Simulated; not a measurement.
Input (RI-MP2/def2-TZVPP):
A basis named .json is the Basis Set Exchange file of that set.

Input for the program:
```yaml
crystal:
  periodic: [false, false, false]
  atoms:
    - {symbol: Al, position_ang: [0.08743083, 0.01634629, 0.06463959]}
    - {symbol: H, position_ang: [-0.35206385, -1.45883506, -0.37059039]}
    - {symbol: H, position_ang: [-0.78453698, 1.24633333, -0.46972425]}
basis:
  gaussian:
    orbitals: def2-TZVPP
    fitting: {mean_field: def2-universal-jkfit, correlation: def2-TZVPP-RIFIT.json}
magnetization: {spin_polarized: true, initial_magnetization: 1}
correlation: {method: mp2, electrons: outside_noble_gas}
```

Output:

```
Functional definition: HF
integrals: 0.01 GiB planned
164 factors; integrals over basis functions are off by at most 1.2e0 eV
183 factors; integrals over basis functions are off by at most 7.2e-1 eV
mean field: 0.08 GiB planned
mean field evaluation 1: about -6612.5717 eV, gradient 6.5e0 eV
mean field evaluation 2: about -6613.1403 eV, gradient 2.4e0 eV
mean field evaluation 4: about -6613.2674 eV, gradient 3.1e-1 eV
mean field evaluation 8: about -6613.2708 eV, gradient 2.8e-6 eV
mean field -6613.27076736 eV, -243.0332180644 hartree, gradient 2.8e-6 eV, S^2 0.754279; 0 other end points of the search recorded, 0 dependent functions left out
5 core orbitals not correlated
reference -6613.27076736 eV, -243.0332180644 hartree; 3, 2 occupied and 62, 63 virtual orbitals, 183 factors
second order -1.84549209 eV of doubles, -0.00000000 eV of singles
Total energy: -6615.11625945 eV, -243.1010386478 hartree
```
